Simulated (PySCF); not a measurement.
Gas-phase reaction: 3 SiO₂ + 6 H → (H₂SiO)₃ + O₃

Method: PySCF energies plus ideal-gas RRHO corrections (1 bar). † marks an energy on the PBE0/def2-TZVP geometry and frequencies; other levels use their own. MP2 freezes the core. 6-31G* has spherical d functions here. Open shells (unrestricted): H (multiplicity 2); the rest are closed-shell singlets. B3LYP is the form with VWN-RPA correlation. (H₂SiO)₃: computed as isolated molecules; such fragments, hydroxides, amides, oligomers or adducts are transient or little studied in the gas. MP2 isn't extrapolated to the basis-set limit; its ΔH°(298 K) is -1399.5 kJ in def2-SVP and -1397.1 kJ in def2-TZVPP. The harmonic model lacks anharmonicity and excited electronic states, which grow with temperature; levels with a mode under 35 cm⁻¹ are left out. Strong static correlation: O₃. Soft modes under 120 cm⁻¹ make the harmonic entropy rough for (H₂SiO)₃.

| level | ΔE electronic, kJ | ΔH°(298 K), kJ | ΔS°(298 K), J/K | ΔG°(2000 K), kJ |
|---|---|---|---|---|
| B3LYP/6-31G* | -1678 | -1569 | -792 | 109 |
| B3LYP/def2-TZVP† | -1599 | -1491 | -793 | 188 |
| BLYP/def2-TZVP† | -1499 | -1391 | -793 | 288 |
| HF/def2-TZVP† | -1365 | -1257 | -793 | 422 |
| M06-2X/def2-TZVP† | -1635 | -1528 | -793 | 152 |
| MP2/def2-TZVPP† | -1505 | -1397 | -793 | 283 |
| PBE/def2-SVP | -1615 | -1512 | -785 | 144 |
| PBE0/def2-TZVP | -1620 | -1512 | -793 | 167 |
| r2SCAN/def2-TZVP† | -1625 | -1518 | -793 | 162 |
| ωB97X-V/def2-TZVP† | -1680 | -1572 | -793 | 107 |
ΔH° is lowest at ωB97X-V/def2-TZVP† and highest at HF/def2-TZVP†. No reference value is set beside these.
